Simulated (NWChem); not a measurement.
Isomers of C4H6S, each optimised at B3LYP/6-31G* with NWChem, gas phase unless a solvent is named. Flexible species stand in one conformer each, which need not be the lowest. Pople sets run with spherical d functions. Relative energies count from the lowest isomer at each level and are electronic, without zero-point energy, on those geometries.

A: C#CCCS
B: CSCC#C
C: C=C=CSC
D: C1C=CSC1

| quantity | A | B | C | D |
|---|---|---|---|---|
| relative energy, B3LYP/6-31G* (kcal/mol) | 35.9 | 35.0 | 27.2 | 0.0 |
| relative energy, B3LYP/def2-TZVP (kcal/mol) | 31.2 | 31.7 | 24.7 | 0.0 |
| relative energy, r2SCAN/def2-TZVP (kcal/mol) | 36.1 | 36.4 | 28.0 | 0.0 |
